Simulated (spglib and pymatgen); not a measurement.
Space group P4/mmm (No. 123); a = 4.2097 Å, b = 4.2097 Å, c = 6.8563 Å, α = 90.00°, β = 90.00°, γ = 90.00°

```
atom  site  symmetry       x       y       z
----  ----  --------  ------  ------  ------
Sm      1a     4/mmm  0.0000  0.0000  0.0000
Ga      1c     4/mmm  0.5000  0.5000  0.0000
Ga      4i      2mm.  0.0000  0.5000  0.3149
Co      1b     4/mmm  0.0000  0.0000  0.5000
```

### Question
List all atoms of the conventional cell.

### Answer
7 atoms, in fractional coordinates:

```csv
atom,x,y,z
Sm,0.0000,0.0000,0.0000
Ga,0.5000,0.5000,0.0000
Ga,0.0000,0.5000,0.3149
Ga,0.0000,0.5000,0.6851
Ga,0.5000,0.0000,0.3149
Ga,0.5000,0.0000,0.6851
Co,0.0000,0.0000,0.5000
```

Coordinates from mp-19988 of the Materials Project (computed, not measured). (spglib and pymatgen; tolerance 0.01 Å.)
